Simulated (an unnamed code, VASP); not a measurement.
# Na2B: VASP beside the unnamed code, part 2 of 2

One calculation is typed for both programs; each brings its own data sets and cutoff. How far apart do they land? The cell is generated by rule, not measured, and may not be a known phase. The cell is taken from a series of VASP runs on this material, whose earlier steps may have relaxed, scaled or displaced it; both programs get it as it stands.

VASP 6.6.1 and the unnamed code.

So far: The starting structure; VASP: zone-centre phonons, PBEsol.

### Step 3. The unnamed code: zone-centre phonons, PBEsol

Level of this step: the unnamed code beside VASP: Kohn-Sham DFT, plane waves, PBEsol (unnamed code).

The unnamed code runs on its default PAW (the set named soft_2) files.

The same cell, functional, mesh and smearing now go to the unnamed code, which takes its cutoff from its data sets.

File input.yaml:

```yaml
crystal:
  lattice:
    - [5.1497331615, 0.0, 0.0]
    - [0.0, 5.1497331615, 0.0]
    - [0.0, 0.0, 2.3889927888]
  atoms:
    - { symbol: Na, position: [0.0, 0.5, 0.5] }
    - { symbol: Na, position: [0.5, 0.0, 0.5] }
    - { symbol: B, position: [0.0, 0.0, 0.5] }
hamiltonian:
  xc: pbesol
  pseudopotentials: { kind: paw }
kpoints:
  mp_grid: { grid: [8, 8, 16] }
scf:
  occupations: { method: methfessel_paxton, width: 0.2 }
phonons:
  method: dfpt
  qpoints: [[0, 0, 0]]
```

Started as:

```console
$ dft run input.yaml --threads 4 --pin off --max-ram 9216MiB --backend cpu --events-out ev --progress --plain --runs-dir out
```

Numbers of over 12 decimals in the logs are rounded to 6 here.

What it wrote:

```text
zone centre: on kpoints.mp_grid the ground state, and the responses unless they are solved on pairs of k-points, stand on 225 of the mesh's 1024 k-points, reduced under 8 symmetry operations, with k and −k counted as one. Each operation leaves every solved displacement unchanged or reverses it
Engine: dft, aarch64-unknown-linux-gnu
Pseudopotentials: kind: paw
Pseudopotential: Na, paw, valence charge 9, recommended cutoff 420 eV (normal), Na.paw
Pseudopotential: B, paw, valence charge 3, recommended cutoff 420 eV (normal), B.paw
Functional definition: PBEsol
  exchange = pbesol_x
  correlation = pbesol_c
Crystal: 3 atoms, lattice volume = 63.355 Å³
Basis set: ecut = 420 eV, 1239 PW (Γ), exchange–correlation on 72×72×32 points (8 copies of the dense FFT grid, shifted against one another)
Bands: 15, of which v1, the nominal top of the filled ones, is band 11 counted from 1 (10 counted from 0)
Symmetry: 16 space group operations
k-points: 225 of 1024 (irreducible under 8 space group operations)
Non-local potential: Na, projectors of the file, l = 0: 3, l = 1: 2, l = 2: 1
Non-local potential: B, projectors of the file, l = 0: 2, l = 1: 2, l = 2: 1
PAW form: soft (Blöchl's): semilocal exchange-correlation on the pseudo side does not see the compensation charge
PAW frozen core: Na, regenerated for the run's functional, and the local potential with it (the file was generated under x = pbe(κ = 0.804, μ = 0.219515), c = pbe(β = 0.066725))
PAW frozen core: B, regenerated for the run's functional, and the local potential with it (the file was generated under x = pbe(κ = 0.804, μ = 0.219515), c = pbe(β = 0.066725))
PAW one-centre angular grid: Na, 110 points (default); XC on 64 Gauss nodes
PAW one-centre angular grid: B, 110 points (default); XC on 64 Gauss nodes
Initial density: superposition of atomic densities (neutral atoms: chi_scale 0, normalization atom), corrected by the library's trained network
Initial wavefunctions: pseudopotential atomic-orbital guess
Functional: x = pbesol(κ = 0.804, μ = 0.123457), c = pbesol(β = 0.046)
SCF iter   1: F=—  HF=-3100.890466 eV  |F-HF|=—  |Δ(HF+E_count)|=         —  Δρ=4.56e-3  dr2=3.21e-2  ethr=1.77e-3  ⟨swp⟩=4.9  Hψ=14950  notcnv=0
preconditioner: auto → none  [metal: Δε(μ)=0.040 eV  Ē_g=6.579 eV  σ=0.200 eV  W_gap=0.17  n_scr=8 (ndim 8)  ℏωp=10.4 eV  f_vac=0.000  D(μ)=0.64/eV (n_scr^D=4)  sad-step TF]
SCF iter   2: F=—  HF=-3100.884546 eV  |F-HF|=—  |Δ(HF+E_count)|=   5.92e-3  S|Δr|=    0.00e0  Δρ=2.29e-3  dr2=1.03e-2  ethr=1.53e-4  ⟨swp⟩=1.0  Hψ=5175  notcnv=0
SCF iter   3: F=—  HF=-3100.883371 eV  |F-HF|=—  |Δ(HF+E_count)|=   1.18e-3  S|Δr|=    0.00e0  Δρ=6.98e-4  dr2=8.71e-4  ethr=4.93e-5  ⟨swp⟩=2.0  Hψ=3873  notcnv=0  defer=6
SCF iter   4: F=—  HF=-3100.883189 eV  |F-HF|=—  |Δ(HF+E_count)|=   1.82e-4  S|Δr|=    0.00e0  Δρ=1.93e-4  dr2=5.39e-5  ethr=4.15e-6  ⟨swp⟩=2.0  Hψ=3891  notcnv=0  defer=4
SCF iter   5: F=—  HF=-3100.883185 eV  |F-HF|=—  |Δ(HF+E_count)|=   4.28e-6  S|Δr|=    0.00e0  Δρ=5.32e-5  dr2=5.39e-6  ethr=2.56e-7  ⟨swp⟩=1.8  Hψ=3606  notcnv=0  defer=4
SCF iter   6: F=—  HF=-3100.883183 eV  |F-HF|=—  |Δ(HF+E_count)|=   1.40e-6  S|Δr|=    0.00e0  Δρ=6.56e-6  dr2=7.62e-8  ethr=2.56e-8  ⟨swp⟩=2.0  Hψ=3704  notcnv=0  defer=4
SCF iter   7: F=—  HF=-3100.883183 eV  |F-HF|=—  |Δ(HF+E_count)|=   8.18e-8  S|Δr|=    0.00e0  Δρ=5.88e-7  dr2=4.61e-10  ethr=3.63e-10  ⟨swp⟩=1.9  Hψ=3861  notcnv=0  defer=2
SCF iter   8: F=-3100.883183 eV  HF=-3100.883183 eV  |F-HF|=4.55e-13  |Δ(HF+E_count)|=  9.46e-11  S|Δr|=    0.00e0  Δρ=4.72e-8  dr2=1.14e-12  ethr=1.00e-12  ⟨swp⟩=4.9  Hψ=16701  notcnv=0
SCF 1 converged in 8 iterations: F = -3100.883183 eV  dr2 = 1.14e-12
  greatest PAW one-centre occupation: 1.000 electrons in one spin orbital (limit 2), on the Na atom at site 1 (counted from 0), in its partial waves of l = 1
DFPT response loops at Γ: preconditioner auto → Kerker (q_TF=auto, 2.270 Å⁻¹) (partly filled bands, converged f_vac=0.000); β = 1.00, the filter's whole step (`scf.mixing.beta` (0.50) is not read by the response loops under this deck's `scf.mixing.preconditioner`; to damp them name `kerker` or `kerker_dos`, under which they read `scf.mixing.beta`, and type it under 1.00, their step now; both keys bind the ground state too); Broyden in place of MSR1
SCF converged after 8 iterations
Stability not checked: this state was not tested for a lower state beside it, because cold or Methfessel-Paxton smearing, or corrected tetrahedra, fill the levels in a way that the test cannot read (fill_not_monotonic; see scf.lower_state_search)
Free energy (F): -3100.883183 eV
Harris-Foulkes:  -3100.883183 eV  (|F-HF|=4.55e-13)
Internal energy: -3100.884951 eV  (E = F + TS)
E sigma→0 (E₀):  -3100.883625 eV
Entropy (-TS):   0.001768 eV (0.589 meV/atom)
Fermi energy:    3.601090 eV
--- Per-component energies (eV) ---
  E_band       = -451.465972
  E_kinetic    = 279.646896
  E_local      = -2858.617882  (includes V_loc(G=0)·N_el)
  E_nonlocal   = 246.155730
  E_hartree    = 1047.006121
  E_xc         = -105.148073
  E_vxc        = -132.747403  (∫ρ·V_xc dr)
  E_paw        = -581.862337  (= ΣΔE_a)
  E_vpaw       = -79.915508  (= ΣTr[D̂ρ^β])
  E_aug_tail   = -0.000051  (compensation charges beyond the density's cutoff)
  E_ewald      = -1128.189454
  E_core_change = 0.124098  (= ΣΔE_core)
  E_smearing   = 0.001768  (= −TS)
  E_closure    = 0.000000  (closes the sum)
  Σ components = -3100.883183   (vs F -3100.883183, Δ=0.00e0)
--- Band table (eV; the first three rows and the last of 225) ---
  k-point 0: bands = [... 7 lower, -21.1136, -4.0908, 2.0944, 2.0944, 2.6937, 6.5877, 8.5490, 8.5490]
  k-point 1: bands = [... 7 lower, -21.1466, -4.0032, 2.1791, 2.1791, 2.7927, 6.7002, 8.6285, 8.6285]
  k-point 2: bands = [... 7 lower, -21.2400, -3.7413, 2.4320, 2.4320, 3.0888, 7.0329, 8.8642, 8.8642]
  k-point 224: bands = [... 7 lower, -21.1843, 1.4975, 1.5044, 5.5324, 5.5324, 8.3432, 8.3432, 8.7029]
--- Phonons (Γ-DFPT): 5 representative perturbations + reference, on 225 of 1024 k-points (Σ response iterations 15) ---
  k mesh reduced under 8 symmetry operations, with k and −k counted as one. Each operation leaves every solved displacement unchanged or reverses it
  ASR residual: 1.542e-3 → 0.000e0 eV/Å²; symmetrization residual: 1.935e-6 eV/Å²
  ASR residual per site (eV/Å²): 1.54e-3 1.54e-3 7.46e-6
  Γ frequencies (cm⁻¹): -177.94 -81.14 0.00 0.00 0.00 124.34 124.34 374.69 374.69
  non-analytic LO–TO correction: not included (Born effective charges unavailable; polar crystals: no LO–TO splitting at Γ)
--- Phonons (arbitrary-q DFPT): 1 explicit q-point ---
  q = [0, 0, 0] (of the zone-centre solve; hermiticity 9.26e-7, symmetrization 6.50e-14): -177.94 -81.14 -0.00 0.00 0.00 124.34 124.34 374.69 374.69
  sum rule: each row above includes the acoustic sum rule's correction from the zone centre's row sums; it moved no ω² by more than (4.27 cm⁻¹)²
```

It took 21 s on 4 threads of Arm Neoverse V1, shared host; peak memory 0.81 GiB; 82 s of CPU time.

### Step 4. Comparison

Known differences besides the potentials themselves: the data sets hold 21 valence electrons in the unnamed code (default PAW (the set named soft_2) files) and 17 in VASP; the unnamed code makes its cores anew for this functional, VASP keeps those of its PBE data sets; VASP leaves aspherical gradient terms in its spheres out (LASPH is not set), the unnamed code keeps them. Total energies have different zeros and are not compared.

Both answers:

| quantity | unnamed code | VASP | difference |
| --- | --- | --- | --- |
| optical mode 1 (imaginary, printed as negative) (cm⁻¹) | -177.9 | -178.6 | +0.6 |
| optical mode 2 (imaginary, printed as negative) (cm⁻¹) | -81.1 | -80.2 | -0.9 |
| optical mode 3 to 4 (cm⁻¹) | 124.3 | 120.7 | +3.05 % |
| optical mode 5 to 6 (cm⁻¹) | 374.7 | 376.7 | -0.54 % |

Modes are paired by rising frequency and degeneracy, not by their patterns, so a pair may still set unlike modes beside each other.

### Step 5. Summary of results

| Item | Value |
| --- | --- |
| r.m.s. difference of the optical zone-centre modes, each program's sorted by frequency (zone-centre phonons, PBEsol) | 2.5 cm⁻¹ |
| difference in optical mode 3 to 4 (zone-centre phonons, PBEsol) | +3.1 % |

The r.m.s. difference of the optical zone-centre modes, each program's sorted by frequency is 2.5 cm⁻¹ (zone-centre phonons, PBEsol). Among the rows given in per cent, the largest difference of the zone-centre phonons, PBEsol pair is in optical mode 3 to 4, +3.1 %. Such differences can come from data sets, numerical settings and the points named under the comparisons, not from the functional's error against experiment.

[Lines on the potential files, build, host, timing and source positions are cut from VASP's logs without a mark.]

[Logs are printed without paths, hosts, clocks, repeated set-up lines and the standing remarks that a program may print on its own settings, such as how far it seeks lower states.]

[Hosts, paths, dates, database ids (printed as entryN), source tags and the programs' standing remarks are cut or masked in the printed files.]
